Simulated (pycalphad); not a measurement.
# Effect of Al content in Ti-Al

All values are pycalphad results on the COST 507 light-alloy database (1999) (1 atm), not direct measurements. The data set is of 1999 and partly superseded. Phase fractions are per mole of atoms. Kinetics are ignored, which matters at the lower temperatures.

```csv
alloy,liquidus (°C),first solid,solidus (°C),phases at 627 °C
Ti-0.03383Al (wt.%),1668,BCC_A2,1668,HCP_A3 1.00
Ti-0.0959Al (wt.%),1668,BCC_A2,1668,HCP_A3 1.00
Ti-0.1298Al (wt.%),1669,BCC_A2,1669,HCP_A3 1.00
Ti-0.2598Al (wt.%),1669,BCC_A2,1669,HCP_A3 1.00
Ti-0.3901Al (wt.%),1670,BCC_A2,1670,HCP_A3 1.00
Ti-0.5207Al (wt.%),1671,BCC_A2,1671,HCP_A3 1.00
```

BCC_A2 is bcc; HCP_A3 is hcp.
